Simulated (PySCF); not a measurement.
A structure optimised at PBE0-D3(BJ)/def2-SVPD, used in a PySCF frequency run:

```xyz
7

Si    -1.0924     0.0071     0.0000
Si     1.2724    -0.1345     0.0000
H     -1.7433    -0.6926     1.1796
H     -1.7433    -0.6926    -1.1796
H     -1.8131     1.3473     0.0000
H      1.3898     0.9107     1.1321
H      1.3898     0.9107    -1.1321
```
Charge -1, spin multiplicity 1.

**Question.** Write its SMILES, formula and point group.

**Answer.** [SiH2-][SiH3], H₅Si₂, Cs

**Question.** What are its rotational constants (standard atomic weights)?

**Answer.** 49.315, 5.2023, 5.1741 GHz
